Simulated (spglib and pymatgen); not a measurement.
Space group C2/m (No. 12); a = 11.956 Å, b = 3.272 Å, c = 7.688 Å, α = 90.00°, β = 104.13°, γ = 90.00°

```tsv
atom	site	symmetry	x	y	z
Mg	4i	m	0.1396	0.5000	0.0253
Sc	4i	m	0.0251	0.0000	0.3068
Sc	4i	m	0.3035	0.0000	0.3660
```

Problem. Generate every atomic position in the conventional cell.

Solution. 12 atoms, in fractional coordinates:

```json
[
 {"atom": "Mg", "x": "0.1396", "y": "0.5000", "z": "0.0253"},
 {"atom": "Mg", "x": "0.3604", "y": "0.0000", "z": "0.9747"},
 {"atom": "Mg", "x": "0.6396", "y": "0.0000", "z": "0.0253"},
 {"atom": "Mg", "x": "0.8604", "y": "0.5000", "z": "0.9747"},
 {"atom": "Sc", "x": "0.0251", "y": "0.0000", "z": "0.3068"},
 {"atom": "Sc", "x": "0.4749", "y": "0.5000", "z": "0.6932"},
 {"atom": "Sc", "x": "0.5251", "y": "0.5000", "z": "0.3068"},
 {"atom": "Sc", "x": "0.9749", "y": "0.0000", "z": "0.6932"},
 {"atom": "Sc", "x": "0.1965", "y": "0.5000", "z": "0.6340"},
 {"atom": "Sc", "x": "0.3035", "y": "0.0000", "z": "0.3660"},
 {"atom": "Sc", "x": "0.6965", "y": "0.0000", "z": "0.6340"},
 {"atom": "Sc", "x": "0.8035", "y": "0.5000", "z": "0.3660"}
]
```

Coordinates from mp-1185956 of the Materials Project (computed, not measured). By spglib and pymatgen, symprec 0.01 Å.
